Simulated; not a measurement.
Input (B3LYP-D3(BJ)/def2-TZVP):

Input for the program:
```yaml
crystal:
  periodic: [false, false, false]
  atoms:
    - {symbol: Gd, position_ang: [0.03044682, -0.03532311, 0.03764191]}
    - {symbol: F, position_ang: [-1.63119170, -1.00314086, 0.07626646]}
    - {symbol: F, position_ang: [0.04951517, 1.79292448, -0.78630957]}
    - {symbol: F, position_ang: [1.61496675, -0.74723834, 0.65448459]}
basis:
  gaussian:
    orbitals: def2-TZVP
hamiltonian:
  xc: b3lyp
  dispersion: d3bj
magnetization: {spin_polarized: true, initial_magnetization: 7}
relax: {f_tol: 0.002, max_steps: 150}
```

End of the output:

```
integrals: 0.14 GiB planned
1400 factors; their error is unknown
mean field: 1.46 GiB planned
mean field evaluation 64: about -28995.8254 eV, gradient 2.6e-5 eV
mean field -28995.82540618 eV, -1065.5769296008 hartree, gradient 2.6e-5 eV, S^2 15.758477; 0 other end points of the search recorded, 0 dependent functions left out
the calculation of the forces begins
reference -28995.82570609 eV, -1065.5769406222 hartree; 35, 28 occupied and 150, 157 virtual orbitals, 1400 factors
relax step   7: F+E_penalty+E_count = -28995.91573298 eV  Δ(F+E_penalty+E_count) = -1.000e-4 eV  max|allowed force component| = 5.632e-3 eV/Å  Δτ_max = 0.0106 Å  (32 SCF iters, accepted)
these checks for a lower state are left out or cut short: starts, cluster_reference, orbital_swaps, neighbouring_geometries, increment
basis functions trapped inside cores are left out: 1
integrals: 0.14 GiB planned
1400 factors; their error is unknown
mean field: 1.46 GiB planned
mean field -28995.82540303 eV, -1065.5769294851 hartree, gradient 2.0e-5 eV, S^2 15.758477; 0 other end points of the search recorded, 0 dependent functions left out
the calculation of the forces begins
reference -28995.82570291 eV, -1065.5769405052 hartree; 35, 28 occupied and 150, 157 virtual orbitals, 1400 factors
relax step   8: F+E_penalty+E_count = -28995.91573613 eV  Δ(F+E_penalty+E_count) = -3.158e-6 eV  max|allowed force component| = 2.479e-4 eV/Å  Δτ_max = 0.0004 Å  (25 SCF iters, accepted)
basis functions trapped inside cores are left out: 1
integrals: 0.14 GiB planned
1400 factors; their error is unknown
mean field: 1.46 GiB planned
mean field -28995.82540303 eV, -1065.5769294851 hartree, gradient 2.0e-5 eV, S^2 15.758477; 1 other end points of the search recorded, 0 dependent functions left out
the calculation of the forces begins
reference -28995.82570291 eV, -1065.5769405052 hartree; 35, 28 occupied and 150, 157 virtual orbitals, 1400 factors
Total energy: -28995.91603601 eV, -1065.5802601855 hartree
Atom 0 at    -0.053516     0.144830     0.325143 Å, force     0.000019     0.000035     0.000248 eV/Å
Atom 1 at    -1.646210    -1.065036    -0.027225 Å, force    -0.000196    -0.000135    -0.000073 eV/Å
Atom 2 at     0.057274     1.763979    -0.895788 Å, force     0.000002     0.000196    -0.000183 eV/Å
Atom 3 at     1.706189    -0.836551     0.579953 Å, force     0.000175    -0.000096     0.000008 eV/Å
Dipole moment:    -0.161642     0.332887     0.767188 e Å
```

The spin state was set by rule; other spins were not relaxed.
